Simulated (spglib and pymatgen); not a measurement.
```cif
data_B16Ce8Ru16
_chemical_formula_sum 'Ce8 B16 Ru16'
_space_group_name_H-M_alt 'Fddd :1'
_space_group_IT_number 70
_space_group_name_Hall 'F 2 2 -1d'
_cell_length_a 6.54454
_cell_length_b 8.99668
_cell_length_c 9.99550
_cell_angle_alpha 90.000
_cell_angle_beta 90.000
_cell_angle_gamma 90.000
loop_
_atom_site_label
_atom_site_type_symbol
_atom_site_symmetry_multiplicity
_atom_site_Wyckoff_symbol
_atom_site_fract_x
_atom_site_fract_y
_atom_site_fract_z
_atom_site_occupancy
Ce1 Ce 8 a 0.00000 0.00000 0.00000 1
B1 B 16 f 0.00000 0.31784 0.00000 1
Ru1 Ru 16 g 0.00000 0.00000 0.36203 1
```

Problem. List the strongest reflections for Cu Kα1 radiation (λ = 1.54056 Å).

Solution. Simulated powder pattern, Cu Kα1, λ = 1.54056 Å (kinematic, ideal powder, no thermal factors, no anomalous dispersion; the 30 strongest lines at most, above 1 %, up to 2θ = 90°):

| 2θ (°) | d (Å) | I/Imax (%) | hkl |
|---|---|---|---|
| 26.64 | 3.343 | 14 | (022) |
| 31.71 | 2.820 | 100 | (113) |
| 32.68 | 2.738 | 14 | (202) |
| 33.85 | 2.646 | 99 | (220) |
| 40.06 | 2.249 | 32 | (040) |
| 42.82 | 2.110 | 49 | (133) |
| 48.65 | 1.870 | 13 | (115) |
| 51.02 | 1.789 | 26 | (313) |
| 52.62 | 1.738 | 5.1 | (242) |
| 56.17 | 1.636 | 13 | (400) |
| 57.08 | 1.612 | 9.8 | (135) |
| 59.08 | 1.562 | 8.7 | (026) |
| 59.22 | 1.559 | 18 | (333) |
| 60.07 | 1.539 | 15 | (153) |
| 62.51 | 1.485 | 8.8 | (206) |
| 63.96 | 1.454 | 5.8 | (315) |
| 68.81 | 1.363 | 13 | (260) |
| 71.21 | 1.323 | 11 | (440) |
| 71.23 | 1.323 | 5.0 | (335) |
| 72.01 | 1.310 | 3.9 | (155) |
| 73.91 | 1.281 | 8.0 | (353) |
| 76.12 | 1.249 | 4.0 | (008) |
| 76.88 | 1.239 | 8.6 | (246) |
| 79.29 | 1.207 | 6.9 | (513) |
| 81.55 | 1.179 | 6.8 | (173) |
| 85.96 | 1.130 | 17 | (228)+(426) |
| 86.07 | 1.129 | 6.5 | (533) |
| 86.46 | 1.125 | 3.3 | (080) |
| 87.44 | 1.114 | 3.6 | (066) |
| 89.70 | 1.092 | 5.0 | (048) |

The structure is the DFT-relaxed one (GGA, GGA+U or r2SCAN) of Materials Project entry mp-15588. Worked out with spglib and pymatgen to 0.01 Å.
